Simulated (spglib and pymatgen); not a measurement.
Space group I4mm (No. 107); a = b = 4.2555 Å, c = 9.9599 Å, α = β = γ = 90.00°

| atom | site | symmetry | x | y | z |
|---|---|---|---|---|---|
| Eu | 2a | 4mm | 0.0000 | 0.0000 | 0.0009 |
| Si | 2a | 4mm | 0.0000 | 0.0000 | 0.4148 |
| Si | 4b | 2mm. | 0.0000 | 0.5000 | 0.2640 |
| Ir | 2a | 4mm | 0.0000 | 0.0000 | 0.6544 |

Problem. Expand the sites to the full conventional cell.

Solution. 10 atoms, in fractional coordinates:

| atom | x | y | z |
|---|---|---|---|
| Eu | 0.0000 | 0.0000 | 0.0009 |
| Eu | 0.5000 | 0.5000 | 0.5009 |
| Si | 0.0000 | 0.0000 | 0.4148 |
| Si | 0.5000 | 0.5000 | 0.9148 |
| Si | 0.0000 | 0.5000 | 0.2640 |
| Si | 0.0000 | 0.5000 | 0.7640 |
| Si | 0.5000 | 0.0000 | 0.2640 |
| Si | 0.5000 | 0.0000 | 0.7640 |
| Ir | 0.0000 | 0.0000 | 0.6544 |
| Ir | 0.5000 | 0.5000 | 0.1544 |

Coordinates from mp-1069707 of the Materials Project (computed, not measured). Worked out with spglib and pymatgen to 0.01 Å.
